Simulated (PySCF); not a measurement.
Delta-SCF ions had no search for a lower state. Excitations are Tamm–Dancoff values on a coarser integration grid. The basis has no diffuse functions, so Rydberg states are missing or too high.

**CH5B3, SMILES `B(C)B=B` (charge 0, multiplicity 1)**

The numbers are results of CAM-B3LYP-D3(BJ)/def2-TZVP (PySCF 2.14.0), not measurements.

```json
{
  "HOMO": "-7.28 eV",
  "dipole_moment": "1.04 D",
  "HOMO–LUMO gap": "4.63 eV",
  "LUMO": "-2.65 eV",
  "S1 excitation (TDA)": "0.25 eV",
  "S1 oscillator strength": "0.000",
  "brightest of the four lowest singlets (TDA)": "4.75 eV",
  "T1 excitation (TDA)": "2.16 eV",
  "S1–T1 gap (TDA)": "-1.91 eV",
  "vertical ionisation energy (Delta-SCF)": "8.14 eV",
  "total_energy": "-115.4670 Ha",
  "cost": "about 60 core-seconds (a rough figure)"
}
```

```xyz
9

B      2.7149     0.3240     0.0170
B      1.2139     0.0302     0.0952
B     -0.3251    -0.3311     0.0822
C     -1.4695     0.0530     1.0810
H      3.8633     0.5508    -0.0397
H     -0.6294    -1.0133    -0.8644
H     -2.2626     0.5773     0.5392
H     -1.9375    -0.8583     1.4651
H     -1.1680     0.6674     1.9274
```
